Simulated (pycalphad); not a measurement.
All values are pycalphad results on the COST 507 light-alloy database (1999) (1 atm), not direct measurements. The database dates from 1999; later assessments differ in places, in temperatures and in the compounds included. Kinetics are ignored, which matters at the lower temperatures.

How does the equilibrium phase assembly of Ti-31.8Fe (at.%) change on cooling from 1877 °C to 237 °C?


```json
[
 {"T (°C)": "1139.1", "phases above": "LIQUID", "phases below": "FETI + LIQUID"},
 {"T (°C)": "1076.1", "phases above": "FETI + LIQUID", "phases below": "BCC_A2 + FETI"},
 {"T (°C)": "576.3", "phases above": "BCC_A2 + FETI", "phases below": "FETI + HCP_A3"}
]
```
Changes were sought between steps of 40 K, so a narrower field can be missed.

Database names, with the compositions (at.%) that they take in these runs: FETI: Ti 50 Fe 50. BCC_A2 is bcc; HCP_A3 is hcp.
